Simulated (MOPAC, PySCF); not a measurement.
C₃H₄O₂, SMILES `O=C/C=C/O` (O–C–C–C torsion 0°, C–C–O–H torsion 0°), neutral singlet in the gas phase. 

Z-matrix (Å, degrees):
```
C
C 1 1.3417
O 2 1.3395 1 126.84
H 3 0.9670 2 110.40 1 -0.01
H 2 1.0825 3 112.14 4 179.99
H 1 1.0852 2 121.19 5 -180.00
C 1 1.4614 6 118.04 2 180.00
O 7 1.2135 1 125.47 6 179.98
H 7 1.1087 8 120.07 1 -180.00
```
Charge 0, multiplicity 1.

All levels are single points at this geometry (B3LYP-D3(BJ)/def2-TZVP); Pople sets use spherical d functions. Orbital energies aren't observables, and empty levels follow the basis.

```json
[
 {"level": "B3LYP-D3(BJ)/def2-TZVP in PySCF", "HOMO (eV)": "-7.07", "LUMO (eV)": "-1.77", "gap (eV)": "5.30", "dipole (D)": "4.00", "vertical IE, Delta-SCF (eV)": "9.60"},
 {"level": "B3LYP/3-21G in PySCF", "HOMO (eV)": "-6.48", "LUMO (eV)": "-1.08", "gap (eV)": "5.40", "dipole (D)": "3.76", "vertical IE, Delta-SCF (eV)": "–"},
 {"level": "B3LYP/6-311+G** in PySCF", "HOMO (eV)": "-7.16", "LUMO (eV)": "-1.90", "gap (eV)": "5.26", "dipole (D)": "4.07", "vertical IE, Delta-SCF (eV)": "–"},
 {"level": "BP86/6-31G* in PySCF", "HOMO (eV)": "-5.35", "LUMO (eV)": "-2.11", "gap (eV)": "3.24", "dipole (D)": "3.89", "vertical IE, Delta-SCF (eV)": "–"},
 {"level": "M06-2X/6-31G* in PySCF", "HOMO (eV)": "-8.37", "LUMO (eV)": "-0.13", "gap (eV)": "8.23", "dipole (D)": "3.81", "vertical IE, Delta-SCF (eV)": "–"},
 {"level": "PBE/6-31G* in PySCF", "HOMO (eV)": "-5.21", "LUMO (eV)": "-2.00", "gap (eV)": "3.21", "dipole (D)": "3.87", "vertical IE, Delta-SCF (eV)": "–"},
 {"level": "SVWN5/6-31G* in PySCF", "HOMO (eV)": "-5.34", "LUMO (eV)": "-2.23", "gap (eV)": "3.10", "dipole (D)": "3.96", "vertical IE, Delta-SCF (eV)": "–"},
 {"level": "HF/3-21G in PySCF", "HOMO (eV)": "-9.87", "LUMO (eV)": "2.96", "gap (eV)": "12.82", "dipole (D)": "3.91", "vertical IE, Delta-SCF (eV)": "–"},
 {"level": "HF/STO-3G in PySCF", "HOMO (eV)": "-7.47", "LUMO (eV)": "6.39", "gap (eV)": "13.87", "dipole (D)": "2.64", "vertical IE, Delta-SCF (eV)": "–"},
 {"level": "AM1 in MOPAC", "HOMO (eV)": "-10.12", "LUMO (eV)": "0.05", "gap (eV)": "10.17", "dipole (D)": "3.07", "vertical IE, Delta-SCF (eV)": "–"},
 {"level": "PM3 in MOPAC", "HOMO (eV)": "-10.10", "LUMO (eV)": "-0.05", "gap (eV)": "10.05", "dipole (D)": "3.13", "vertical IE, Delta-SCF (eV)": "–"},
 {"level": "PM6 in MOPAC", "HOMO (eV)": "-10.20", "LUMO (eV)": "-0.43", "gap (eV)": "9.77", "dipole (D)": "3.79", "vertical IE, Delta-SCF (eV)": "–"},
 {"level": "PM7 in MOPAC", "HOMO (eV)": "-10.24", "LUMO (eV)": "-0.31", "gap (eV)": "9.93", "dipole (D)": "3.59", "vertical IE, Delta-SCF (eV)": "–"}
]
```
